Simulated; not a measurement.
Consider HfIN (layers cut from the bulk crystal).

The cell holds 12 atoms: 4 I, 4 Hf and 4 N. Cell: a = 3.639 Å, b = 3.639 Å, c = 57.100 Å, α = 90.0°, β = 90.0°, γ = 120.0°. It derives from HfIN. Regions: layer 1, 6 atoms (2 I, 2 Hf and 2 N); layer 2, 6 atoms (2 I, 2 Hf and 2 N). Vacuum lies along c.

```xyz
12
Lattice="3.6387 0.0000 0.0000 -1.8193 3.1512 0.0000 0.0000 0.0000 57.1000" Properties=species:S:1:pos:R:3
I     1.4934    1.2386   20.0634
Hf   -0.3259    2.2890   22.2352
N     3.3128    0.1882   22.6312
N    -0.3259    2.2890   24.3684
Hf    3.3128    0.1882   24.7641
I     1.4934    1.2386   26.9286
I     3.3128    0.1882   30.1714
Hf    1.4934    1.2386   32.3359
N    -0.3259    2.2890   32.7316
N     1.4934    1.2386   34.4688
Hf   -0.3259    2.2890   34.8648
I     3.3128    0.1882   37.0366
```

The structure was relaxed with PBEsol-D3(BJ). In the band run's own cell and settings the largest force is 0.11 eV/Å. The runs that relaxed it are not among those shown. Spin-orbit coupling is left out unless a run names it.

Gaps computed with an electronic-structure code without a self-energy: PBEsol 0.86 eV and PBEsol+SOC 0.44 eV.

**Question.** What gap should G0W0 on PBEsol give (6×6×1 mesh, 779 empty bands, screening to 65 eV, PAW set soft_1 files)?

About 2.16 eV: on its mesh the run moves the gap from 0.86 eV by +1.30 eV. Spin-orbit coupling is not in that value; its −0.42 eV at the PBEsol level would bring it to about 1.74 eV. Bands and cutoff are finite, so the gap is not at the basis limit. The miss can reach some tenths of an eV and take either sign; the mesh is an error of its own. The mesh in the plane is coarse for a sheet; gap and any exciton binding can still move on denser ones. The many-body steps are scalar-relativistic: spin-orbit coupling is not in them.

Wall times in the study that this comes from, which may hold more runs than are used here (HfIN, 12 atoms, k-mesh 6×6×1, cutoff 420 eV), all on 1 × NVIDIA H100 80GB HBM3 (shared by up to 6 runs) with 2 threads of AMD EPYC 7R13 (Zen 3), shared host:

| run | level | empty bands | screening cutoff | frequencies | wall time |
| --- | --- | --- | --- | --- | --- |
| SCF and bands | PBEsol | – | – | – | 13 s |
| G0W0 | PBEsol | 779 | 65 eV | contour deformation | 1.7 min |
| SCF and bands | PBEsol, spin-orbit | – | – | – | 20 s |

[Paths, hosts, dates, memory and timing lines, banners, echoed tables and standing remarks are left out of the program output.]

[Logs are printed without paths, hosts, clocks, repeated set-up lines and the standing remarks that a program may print on its own settings, such as how far it seeks lower states.]

[Runs of the session that timed out or met a known fault of the program may be left out.]

[Cells called generated may have been cut or substituted from an entry of the Crystallography Open Database or the Materials Project.]

[Hosts, paths, dates, database ids (printed as entryN), source tags and the programs' standing remarks are cut or masked in the printed files.]
